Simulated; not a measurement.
# NaGeCl3 (cubic perovskite) (Pm-3m): a band-gap study from PBEsol to G0W0 at the band limit, part 2 of 2

Wanted: the gap of NaGeCl3 (cubic perovskite) (Pm-3m) by functionals, hybrids and G0W0, carried to the basis limit, with what remains uncertain.

Density functionals, hybrids, G0W0, plane waves, PAW. Known limits of the many-body steps: not at the basis limit; mesh may overstate the screening; no spin-orbit coupling; coarse k mesh.

So far. Step 5 (r2SCAN): The gap stands +0.20 eV against PBEsol. Step 6 (HSE06): The gap stands +0.60 eV against PBEsol.

In doubt: masses and optical values from hybrid runs of this build are listed as unsure, which bears on the screening that GW takes from such a start.

### 7. G0W0, 4×4×4 mesh, 102 empty bands, screening to 48 eV

G0W0 replaces the xc potential by the self-energy, built once from these orbitals. Only a window of levels is corrected, while the sums run over the empty bands that the input names.

This step: G0W0 on PBEsol, plane waves, PAW.

File input.yaml:

```yaml
crystal:
  lattice:
    - [5.1316507273, 0.0, 0.0]
    - [0.0, 5.1316507273, 0.0]
    - [0.0, 0.0, 5.1316507273]
  atoms:
    - { symbol: Na, position: [0.0, 0.0, 0.0] }
    - { symbol: Ge, position: [0.5, 0.5, 0.5] }
    - { symbol: Cl, position: [0.5, 0.5, 0.0] }
    - { symbol: Cl, position: [0.5, 0.0, 0.5] }
    - { symbol: Cl, position: [0.0, 0.5, 0.5] }
kpoints:
  mp_grid: { grid: [4, 4, 4] }
hamiltonian:
  xc: pbesol
scf:
  occupations: { method: fixed }
gw:
  n_empty_bands: 102
  ecut_chi: 48
  qp_bands: [v2, c2]
  qp_kpoints: band_edges
  screening: { model: contour_deformation }
```

Launch:

```console
$ dft run input.yaml --threads 4 --pin off --max-ram 17510MiB --backend cpu --events-out ev --progress --plain --runs-dir out
```

Numbers of over 12 decimals in the logs are rounded to 6 here.

The log of the run:

```text
[...]
Crystal: 5 atoms, lattice volume = 135.136 Å³
Basis set: ecut = 420 eV, 2601 PW (Γ)
Bands: 27, of which v1, the nominal top of the filled ones, is band 22 counted from 1 (21 counted from 0)
Symmetry: 48 space group operations
[...]
k-points: 10 of 64
[...]
7    23      5.5011    -9.3563    -3.5828   -13.6030  0.7179     6.2400     6.1651  root ?
[...]
9    21      1.3710   -21.2158     3.7612   -16.9568  0.6899     0.8426     0.8733  root
     9    22      4.5596   -19.0877     1.0876   -18.3552  0.7183     4.9083     4.9147  root
     9    23      4.9105    -8.8239    -3.4995   -12.9514  0.7244     5.5992     5.5385  root
     9    24      4.9105    -8.8239    -3.4995   -12.9514  0.7244     5.5992     5.5385  root
[key lines of the parts left out:]
SCF converged after 7 iterations
Free energy (F): -8917.076308 eV
Fermi energy:    4.559645 eV
```

It took 15 s on 4 threads of Arm Neoverse V1, shared host; peak memory 0.52 GiB.

Numbers from this step:

| Item | Value |
| --- | --- |
| bands summed | 124 |
| RPA ε∞ on this mesh (eigenvalues) | 80.29, 80.29, 80.29 |
| plane waves in the screening matrix | 93 |
| G0W0 gap on the mesh | 0.6238 eV |
| k of the valence top | -0.5, -0.5, -0.5 |
| k of the conduction bottom | -0.5, -0.5, -0.5 |
| starting gap on the mesh | 0.3509 eV |
| least direct G0W0 gap on the computed points | 0.6238 eV |

The gap on the mesh goes from 0.35 eV to 0.62 eV, a correction of +0.27 eV. Between the two edge states, bare exchange in place of the xc potential would open the gap by 4.86 eV, and correlation takes back 4.59 eV.

### 8. G0W0, 4×4×4 mesh, 403 empty bands, screening to 120 eV

Bands and screening cutoff are moved together, since each hides the error of the other.

input.yaml: that of step 7 with these lines changed.

```diff
@@ -18,4 +18,4 @@
 gw:
-  n_empty_bands: 102
-  ecut_chi: 48
+  n_empty_bands: 403
+  ecut_chi: 120.0
   qp_bands: [v2, c2]
```

The log of the run:

```text
[...]
Crystal: 5 atoms, lattice volume = 135.136 Å³
Basis set: ecut = 420 eV, 2601 PW (Γ)
Bands: 27, of which v1, the nominal top of the filled ones, is band 22 counted from 1 (21 counted from 0)
Symmetry: 48 space group operations
[...]
k-points: 10 of 64
[...]
SCF iter   1: F=—  HF=-8917.082253 eV  |F-HF|=—  |Δ(HF+E_count)|=         —  Δρ=2.76e-3  dr2=9.93e-3  ethr=1.77e-3  ⟨swp⟩=4.5  Hψ=997  notcnv=0  defer=23
[...]
SCF iter   7: F=-8917.076308 eV  HF=-8917.076308 eV  |F-HF|=1.09e-8  |Δ(HF+E_count)|=   1.60e-7  Δρ=5.79e-6  dr2=5.64e-8  ethr=2.27e-10  ⟨swp⟩=9.0  Hψ=1089  notcnv=0
SCF 1 converged in 7 iterations: F = -8917.076308 eV  dr2 = 5.64e-8
[...]
G₀W₀ screening: q 1/10
[... further progress lines ...]
SCF converged after 7 iterations
Free energy (F): -8917.076308 eV
[...]
Internal energy: -8917.076308 eV  (E = F + TS)
E sigma→0 (E₀):  -8917.076308 eV
Fermi energy:    4.559645 eV
[...]
--- Band table (eV; the first three rows and the last of 10) ---
  k-point 0: bands = [... 18 lower, 0.7175, 0.7987, 0.7987, 0.7987, 5.4249, 9.4773, 9.4773, 9.4820, ... 1 higher]
  k-point 1: bands = [... 18 lower, 0.6318, 0.7730, 0.7730, 0.9998, 6.0559, 8.0556, 8.9919, 9.3951, ... 1 higher]
  k-point 2: bands = [... 18 lower, 0.5499, 0.7768, 0.7768, 2.0470, 5.9811, 7.2385, 7.8492, 9.4480, ... 1 higher]
  k-point 9: bands = [... 18 lower, 1.3710, 1.3710, 1.3710, 4.5596, 4.9105, 4.9105, 4.9105, 6.3926, ... 1 higher]
[...]
0    21      0.7987   -20.5629     3.5070   -16.2904  0.6763    -0.0831     0.0332  root ?
     0    22      0.7987   -20.5629     3.5070   -16.2904  0.6763    -0.0831     0.0332  root ?
     0    23      5.4249    -3.2881    -3.4017    -6.9058  0.7640     5.6450     5.6409  root
     0    24      9.4773    -2.7995    -3.7458    -6.7558  0.7476     9.6918     9.6878  root
     2    21      0.7768   -20.6328     3.5925   -16.2538  0.6753    -0.1373    -0.0097  root ?
     2    22      2.0470   -19.7946     1.9696   -17.3740  0.6894     1.5730     1.5960  root
     2    23      5.9811    -8.7356    -4.0588   -13.1549  0.7121     6.3556     6.3417  root
     2    24      7.2385    -5.5257    -3.6290    -9.5265  0.7406     7.6242     7.6104  root
     8    21      1.3664   -21.2056     3.4808   -16.9430  0.6822     0.4603     0.5846  root ?
     8    22      3.5505   -18.5817     0.8781   -17.4195  0.7061     3.2592     3.2666  root
     8    23      5.2213    -9.1920    -3.8383   -13.3665  0.7169     5.5701     5.5574  root
     8    24      5.2213    -9.1920    -3.8383   -13.3665  0.7169     5.5701     5.5574  root
     9    21      1.3710   -21.2158     3.4778   -16.9568  0.6823     0.4658     0.5898  root ?
     9    22      4.5596   -19.0877     0.5111   -18.3552  0.7100     4.3344     4.3383  root
     9    23      4.9105    -8.8239    -3.7973   -12.9514  0.7207     5.2526     5.2408  root
     9    24      4.9105    -8.8239    -3.7973   -12.9514  0.7207     5.2526     5.2408  root
```

Elapsed: 2.2 min, on 4 threads; peak memory 1.6 GiB.

This step gave:

- bands summed: 425
- RPA ε∞ on this mesh (eigenvalues): 79.08, 79.08, 79.08
- plane waves in the screening matrix: 437
- q-points in the mesh: 64
- G0W0 gap on the mesh: 0.9025 eV
- k of the valence top: -0.5, -0.5, -0.5
- k of the conduction bottom: -0.5, -0.5, -0.5
- starting gap on the mesh: 0.3509 eV
- Z at the valence top: 0.7100
- Z at the conduction bottom: 0.7207
- least direct G0W0 gap on the computed points: 0.9025 eV

Against the run with 4×4×4 mesh, 102 empty bands, screening to 48 eV, the gap moves by +0.28 eV.

Limits: finite bands, cutoff and mesh; mesh may overstate the screening; no spin-orbit coupling; coarse k mesh. v1 is the top filled band, c1 the lowest empty one. The levels before and after the correction (eV, zero at the valence-band top of each column):

```csv
,conduction bottom,valence top
Kohn-Sham,0.35,0.00
G0W0,0.90,0.00
```

```csv
,level,occupation,energy (eV)
Kohn-Sham,(-0.5 -0.5 -0.5) v2,2,-3.189
Kohn-Sham,(-0.5 -0.5 -0.5) v1,2,0.000
Kohn-Sham,(-0.5 -0.5 -0.5) c1-c2,0,0.351
G0W0,(-0.5 -0.5 -0.5) v2,2,-3.748
G0W0,(-0.5 -0.5 -0.5) v1,2,0.000
G0W0,(-0.5 -0.5 -0.5) c1-c2,0,0.903
```

How the two edges are built up, in eV (the quasiparticle level is the starting level plus Σx plus Σc less Vxc):

```csv
run,edge,start,Σx,Σc,Vxc,Z,QP
124 bands,valence top,4.56,-19.09,1.09,-18.36,0.72,4.91
124 bands,conduction bottom,4.91,-8.82,-3.50,-12.95,0.72,5.54
425 bands,valence top,4.56,-19.09,0.51,-18.36,0.71,4.34
425 bands,conduction bottom,4.91,-8.82,-3.80,-12.95,0.72,5.24
```

### 9. G0W0@HSE06, 4×4×4 mesh, 187 empty bands, screening to 72 eV

One-shot GW remembers its start. Another functional's orbitals and levels show by how much. Bands and cutoff are not those of the step before, so part of the change comes from them.

This step: G0W0 on HSE06, plane waves, PAW.

input.yaml: that of step 8 with these lines changed.

```diff
@@ -14,3 +14,3 @@
 hamiltonian:
-  xc: pbesol
+  xc: hse06
 scf:
@@ -18,4 +18,4 @@
 gw:
-  n_empty_bands: 403
-  ecut_chi: 120.0
+  n_empty_bands: 187
+  ecut_chi: 72
   qp_bands: [v2, c2]
```

The log of the run:

```text
[...]
Crystal: 5 atoms, lattice volume = 135.136 Å³
Basis set: ecut = 420 eV, 2601 PW (Γ)
Bands: 27, of which v1, the nominal top of the filled ones, is band 22 counted from 1 (21 counted from 0)
Symmetry: 48 space group operations
[...]
k-points: 10 of 64
[...]
SCF iter   1: F=—  HF=-9025.173765 eV  |F-HF|=—  |Δ(HF+E_count)|=         —  Δρ=2.86e-3  dr2=1.39e-2  ethr=1.77e-3  ⟨swp⟩=9.2  Hψ=1148  notcnv=0
[...]
2    23      6.4700    -8.3929    -3.6109   -12.3719  0.7543     6.8463     6.8380  root
     2    24      7.7123    -5.1261    -3.2618    -8.7414  0.7827     8.0737     8.0658  root
[...]
9    21      0.4848   -21.2631     3.1239   -17.9669  0.7297     0.3110     0.3125  root
     9    22      4.4121   -19.1123     0.8021   -18.4487  0.7550     4.5498     4.5506  root
     9    23      5.3638    -8.5236    -3.4259   -12.2905  0.7606     5.7113     5.7046  root
     9    24      5.3638    -8.5236    -3.4259   -12.2905  0.7606     5.7113     5.7046  root
[key lines of the parts left out:]
Free energy (F): -9028.056201 eV
Fermi energy:    4.412068 eV
```

It took 2.2 min on 4 threads; peak memory 2.4 GiB; 7.6 min of CPU time.

Numbers from this step:

| Property | Result |
| --- | --- |
| bands summed | 209 |
| RPA ε∞ on this mesh (eigenvalues) | 10.40, 10.40, 10.40 |
| plane waves in the screening matrix | 179 |
| G0W0 gap on the mesh | 1.154 eV |
| k of the valence top | -0.5, -0.5, -0.5 |
| k of the conduction bottom | -0.5, -0.5, -0.5 |
| starting gap on the mesh | 0.9517 eV |
| least direct G0W0 gap on the computed points | 1.154 eV |

Against the run with 4×4×4 mesh, 403 empty bands, screening to 120 eV on PBEsol, the gap moves by +0.25 eV, while the start moved by +0.60 eV.

### 10. The ladder

Times are wall times on 4 threads of Arm Neoverse V1, shared host, good to a factor of about two. G0W0 rows are gaps on the mesh, lowered by the amount that the mesh misses the start's edges, a rough step that assumes the same correction there.

```csv
level,gap (eV),least direct gap (eV),time
PBEsol,0.35,0.35,2.2 s
PBEsol+SOC,0.20,0.20,7.3 s
r2SCAN,0.55,0.55,2.8 s
HSE06,0.95,0.95,38 s
G0W0@PBEsol (102 empty bands),0.62,-,15 s
G0W0@PBEsol (403 empty bands),0.90,-,2.2 min
G0W0@HSE06 (187 empty bands),1.15,-,2.2 min
```

### 11. Adding up the best estimate

```csv
term,eV,running total (eV)
"G0W0 on the mesh, top rung",0.903,0.903
"to the limit, by a line in one over the bands through the two top rungs",+0.115,1.017
"spin-orbit change, from PBEsol",−0.149,0.868
```

### 12. Results

```yaml
pbesol_gap: 0.35 eV, direct
hse06: 0.95 eV
g0w0_top_rung_on_the_mesh: 0.90 eV
best_estimate_g0w0_pbesol_with_spin_orbit_change: 0.87 eV
gw_settings_of_the_top_rung: 4×4×4 mesh, 403 empty bands, screening to 120 eV
known_limits: one-shot GW, static lattice; one k mesh, untested; mesh may overstate the screening; coarse k mesh
```

In words: The best estimate for G0W0@PBEsol is 0.87 eV, direct on the mesh, against 0.20 eV at the start (both with spin-orbit coupling). The limit rests on the two highest rungs, unchecked by another pair. Among the functionals HSE06 comes nearest: −0.07 eV from the estimate without its spin-orbit term (1.02 eV). All runs took 5.8 min, 81 % of it in G0W0. The 4×4×4 mesh is coarse for this cell (its supercell is 21 Å along the shortest edge). The RPA ε∞ on it, from the PBEsol start, is 79.08; such meshes misread the long-range screening, most where the gap is narrow. This is the ideal cubic cell; many perovskites, halides above all, are cubic only on average, and local tilts or off-centring can widen the gap. The RPA ε∞ on this mesh reaches over 25; with a narrow direct gap a coarse mesh can overstate it, and the correction is then too small.

[Paths, hosts, dates, memory and timing lines, banners, echoed tables and standing remarks are left out of the program output.]

[Logs are printed without paths, hosts, clocks, repeated set-up lines and the standing remarks that a program may print on its own settings, such as how far it seeks lower states.]

[Runs of the session that timed out or met a known fault of the program may be left out.]

[Cells called generated may have been cut or substituted from an entry of the Crystallography Open Database or the Materials Project.]

[Hosts, paths, dates, database ids (printed as entryN), source tags and the programs' standing remarks are cut or masked in the printed files.]
